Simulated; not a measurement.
Breaking the O3–H9 bond in CH6GeO (SMILES [CH3][GeH2][OH]) (multiplicity 1 held, fragments rigid). Energies count from the point at 0.962 Å.
Geometry at that point (charge 0, multiplicity 1):
```xyz
9

Ge    -0.09614     0.34000     0.08424
C      1.65914    -0.52983     0.11739
O     -1.33294    -0.80133    -0.55358
H     -0.14480     1.51237    -0.90726
H     -0.51198     0.79414     1.50268
H      1.64843    -1.37893     0.80094
H      2.42395     0.17363     0.44922
H      1.91367    -0.88401    -0.88098
H     -1.54413    -1.50765     0.06415
```

Restricted levels (R-, RO-) in cc, def2 and unpolarised 6-31G sets keep to the state of the molecule at rest. Active spaces are followed from a long bond inwards. Levels need not reach the same state.

Correlated levels freeze the cores. Filled d and f shells under p-block atoms count as core.

The values were computed with an electronic-structure code (Gaussian basis) for Hartree–Fock, density functionals and correlated methods.

**Question.** Give the energy at R = 3.078 Å at the level SC-NEVPT2 on CASSCF(4,3)/cc-pVDZ.

**Answer.** 493 kJ/mol

**Question.** Predict the energy at R = 3.078 Å from R-HF/cc-pVDZ.

**Answer.** 902 kJ/mol

**Question.** Give the energy at R = 3.078 Å at the level FIC-MRCISD+Q on CASSCF(4,3)/cc-pVDZ.

**Answer.** 473 kJ/mol

Doubts at one or more of the structures used: a restricted determinant that unrestricted orbitals would lower (R-HF/cc-pVDZ); active orbitals that take no part (SC-NEVPT2 on CASSCF(4,3)/cc-pVDZ, FIC-MRCISD+Q on CASSCF(4,3)/cc-pVDZ).

The program is an electronic-structure code.
